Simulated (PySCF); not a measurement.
Gas-phase reaction: 2 GaNH2 ⇌ GaH3 + 2 N + GaH

Energies from PySCF, thermal terms from the rigid-rotor harmonic-oscillator model, ideal gas at 1 bar. † marks an energy on the PBE0/def2-TZVP geometry and frequencies; other levels use their own. MP2 and CCSD(T) freeze the core. Open shells (unrestricted): N (multiplicity 4); the rest are closed-shell singlets. Ga: all electrons, no relativistic terms. GaNH2, GaH3, GaH: computed as isolated molecules; such fragments, hydroxides, amides, oligomers or adducts are transient or little studied in the gas. MP2 isn't extrapolated to the basis-set limit; its ΔH°(298 K) is 1009.8 kJ in def2-SVP and 1103.2 kJ in def2-TZVPP. CCSD(T) isn't extrapolated to the basis-set limit; its ΔH°(298 K) is 960.5 kJ in def2-SVP and 1037.8 kJ in def2-TZVPP. The harmonic model lacks anharmonicity and excited electronic states, which grow with temperature; levels with a mode under 35 cm⁻¹ are left out.

```json
[
 {"level": "CCSD(T)/def2-TZVPP†", "ΔE electronic, kJ": "1093", "ΔH°(298 K), kJ": "1038", "ΔS°(298 K), J/K": "222", "ΔG°(2000 K), kJ": "566"},
 {"level": "M06-2X/def2-TZVP†", "ΔE electronic, kJ": "1178", "ΔH°(298 K), kJ": "1123", "ΔS°(298 K), J/K": "222", "ΔG°(2000 K), kJ": "652"},
 {"level": "MP2/def2-TZVPP†", "ΔE electronic, kJ": "1158", "ΔH°(298 K), kJ": "1103", "ΔS°(298 K), J/K": "222", "ΔG°(2000 K), kJ": "632"},
 {"level": "PBE/def2-SVP", "ΔE electronic, kJ": "1240", "ΔH°(298 K), kJ": "1187", "ΔS°(298 K), J/K": "221", "ΔG°(2000 K), kJ": "719"},
 {"level": "PBE0/def2-QZVP†", "ΔE electronic, kJ": "1178", "ΔH°(298 K), kJ": "1123", "ΔS°(298 K), J/K": "222", "ΔG°(2000 K), kJ": "652"},
 {"level": "PBE0/def2-TZVP", "ΔE electronic, kJ": "1166", "ΔH°(298 K), kJ": "1111", "ΔS°(298 K), J/K": "222", "ΔG°(2000 K), kJ": "639"}
]
```
ΔH° is lowest at CCSD(T)/def2-TZVPP† and highest at PBE/def2-SVP. No reference value is set beside these.
